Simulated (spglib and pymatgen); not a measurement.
Here is the system:

```xyz
7
Lattice="4.5158 0.0000 0.0000 0.0000 2.2749 8.6519 0.0000 -2.2749 8.6519" Properties=species:S:1:pos:R:3 pbc="T T T"
Pr     2.2579     0.0000    15.5518
Pr     0.0000     0.0000     1.8744
Co     2.2579     0.0000    12.0473
Sn     2.2579     0.0000     9.5780
Sn     0.0000     0.0000     7.6653
Sn     2.2579     0.0000     4.4948
Sn     0.0000     0.0000    13.1307
```

Task: Determine the space group and list the independent atoms.

Result: Orthorhombic, point group mm2, Pearson symbol oS14; the primitive cell holds 7 atoms. Sites, in one of the equivalent choices of origin:

Space group Amm2 (No. 38); a = 4.5158 Å, b = 4.5497 Å, c = 17.3039 Å, α = 90.00°, β = 90.00°, γ = 90.00°

| atom | site | symmetry | x | y | z |
|---|---|---|---|---|---|
| Pr | 2b | mm2 | 0.5000 | 0.5000 | 0.3987 |
| Pr | 2a | mm2 | 0.0000 | 0.0000 | 0.1083 |
| Co | 2b | mm2 | 0.5000 | 0.5000 | 0.1962 |
| Sn | 2b | mm2 | 0.5000 | 0.5000 | 0.0535 |
| Sn | 2a | mm2 | 0.0000 | 0.0000 | 0.4430 |
| Sn | 2b | mm2 | 0.5000 | 0.5000 | 0.7598 |
| Sn | 2a | mm2 | 0.0000 | 0.0000 | 0.7588 |

Coordinates from mp-1219962 of the Materials Project (computed, not measured). Worked out with spglib and pymatgen to 0.01 Å.
